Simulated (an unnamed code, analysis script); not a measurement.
Records of electronic-structure calculations.

```xyz
4
Lattice="6.576 0.000 0.000 -3.288 5.695 0.000 0.000 0.000 14.000" Properties=species:S:1:pos:R:3 subject="Collinear and non-collinear states of a free-standing triangular Os monolayer, spacing 3.288 Å" method="LDA, PAW set soft_2 (files made for PBE); spinors, patterns of moment directions started one by one (and 2 further levels or steps)" program="unnamed code and analysis script 1" settings_of_one_run="cutoff 420 eV, 10×10×1 k-mesh, Fermi-Dirac occupations, smearing width 0.1 eV, directions locked on, patterns started 6" notes="Without spin–orbit coupling only the angles between moments count. Only the listed patterns were tried; a locked pattern need not be stationary. The cell was taken as built, with atoms unrelaxed." lowest_state_found="ferromagnetic" mean_cosine_between_nearest_magnetic_neighbours_there="1.0" net_moment_of_the_lowest_state="9.81 μB a cell" mean_moment_in_the_lowest_state="2.22 μB"
Os    0.000    0.000    7.000
Os   -1.644    2.847    7.000
Os    3.288    0.000    7.000
Os    1.644    2.847    7.000
```

Measured cost of this study's runs, whether or not they are used above (unnamed code, Os, 4 atoms, cutoff 420 eV), on shared hosts:

| run | level | k-mesh | hardware | runs | wall time |
| --- | --- | --- | --- | --- | --- |
| SCF | LDA, spin-polarised | 5×5×1 | 4 threads of Arm Neoverse V1 | 1 | 4.9 s |
| SCF, from a saved state | LDA, spin-polarised | 10×10×1 | 4 threads of Arm Neoverse V1 | 1 | 7 s |
| SCF | LDA, noncollinear | 10×10×1 | 2 threads of Arm Neoverse V1 | 6 | 2.7 to 48 min each |

Each time is that of one step. Some steps read the files of earlier runs, which need not all be listed here.

[Logs and program files are shortened in this print: banners, set-up blocks, solver, clock and traceback lines can be left out without a mark of their own.]

[Logs are printed without paths, hosts, clocks, repeated set-up lines and the standing remarks that a program may print on its own settings, such as how far it seeks lower states.]

[Hosts, paths, dates, database ids (printed as entryN), source tags and the programs' standing remarks are cut or masked in the printed files.]
